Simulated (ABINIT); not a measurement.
An input for ABINIT 10.8.3 (KMgH3 (Pm-3m)):

```
acell 3*1.0 Angstrom
rprim 
  4.025000000000 0.000000000000 0.000000000000
  0.000000000000 4.025000000000 0.000000000000
  0.000000000000 0.000000000000 4.025000000000
ntypat 3
znucl 19 12 1
natom 5
typat 1 2 3 3 3
xred 
  0.000000000000 0.000000000000 0.000000000000
  0.500000000000 0.500000000000 0.500000000000
  0.000000000000 0.500000000000 0.500000000000
  0.500000000000 0.000000000000 0.500000000000
  0.500000000000 0.500000000000 0.000000000000
pp_dirpath "pseudos"
pseudos "K.upf, Mg.upf, H.upf"
ecut 38
iscf -2
irdden 1
kptopt 0
nkpt 50
kpt 
  0.00000000 0.00000000 0.00000000
  0.00000000 0.06250000 0.00000000
  0.00000000 0.12500000 0.00000000
  0.00000000 0.18750000 0.00000000
  0.00000000 0.25000000 0.00000000
  0.00000000 0.31250000 0.00000000
  0.00000000 0.37500000 0.00000000
  0.00000000 0.43750000 0.00000000
  0.00000000 0.50000000 0.00000000
  0.06250000 0.50000000 0.00000000
  0.12500000 0.50000000 0.00000000
  0.18750000 0.50000000 0.00000000
  0.25000000 0.50000000 0.00000000
  0.31250000 0.50000000 0.00000000
  0.37500000 0.50000000 0.00000000
  0.43750000 0.50000000 0.00000000
  0.50000000 0.50000000 0.00000000
  0.43750000 0.43750000 0.00000000
  0.37500000 0.37500000 0.00000000
  0.31250000 0.31250000 0.00000000
  0.25000000 0.25000000 0.00000000
  0.18750000 0.18750000 0.00000000
  0.12500000 0.12500000 0.00000000
  0.06250000 0.06250000 0.00000000
  0.00000000 0.00000000 0.00000000
  0.06250000 0.06250000 0.06250000
  0.12500000 0.12500000 0.12500000
  0.18750000 0.18750000 0.18750000
  0.25000000 0.25000000 0.25000000
  0.31250000 0.31250000 0.31250000
  0.37500000 0.37500000 0.37500000
  0.43750000 0.43750000 0.43750000
  0.50000000 0.50000000 0.50000000
  0.43750000 0.50000000 0.43750000
  0.37500000 0.50000000 0.37500000
  0.31250000 0.50000000 0.31250000
  0.25000000 0.50000000 0.25000000
  0.18750000 0.50000000 0.18750000
  0.12500000 0.50000000 0.12500000
  0.06250000 0.50000000 0.06250000
  0.00000000 0.50000000 0.00000000
  0.50000000 0.50000000 0.50000000
  0.50000000 0.50000000 0.43750000
  0.50000000 0.50000000 0.37500000
  0.50000000 0.50000000 0.31250000
  0.50000000 0.50000000 0.25000000
  0.50000000 0.50000000 0.18750000
  0.50000000 0.50000000 0.12500000
  0.50000000 0.50000000 0.06250000
  0.50000000 0.50000000 0.00000000
istwfk *1
nband 18
nbdbuf 2
tolwfr 1e-08
nstep 40
prtwf 0
prtvol 0
indata_prefix "in"
outdata_prefix "out"
tmpdata_prefix "tmp"
```

```sh
OMP_NUM_THREADS=1 mpirun -n 4 abinit run.abi > log
```

Q: Estimate wall time and host memory on 4 MPI ranks of Arm Neoverse V2, shared host.

It took 24 s; on shared hardware allow 12 s to 48 s. Peak host memory was 0.34 GiB.

[Paths, hosts, dates, memory and timing lines, banners, echoed tables and standing remarks are left out of the program output.]

[Logs are printed without paths, hosts, clocks, repeated set-up lines and the standing remarks that a program may print on its own settings, such as how far it seeks lower states.]

[Runs of the session that timed out or met a known fault of the program may be left out.]

[Hosts, paths, dates, database ids (printed as entryN), source tags and the programs' standing remarks are cut or masked in the printed files.]

[G0W0 gaps are taken among the corrected bands and points alone; a level outside them can change the order at an edge.]

[Where the unnamed code stands beside ABINIT at settings called matched, ABINIT's density can come from a denser mesh and the files from another edition; pairs whose starting gaps differed by over 0.03 eV were left out, so agreement reads better than it is.]
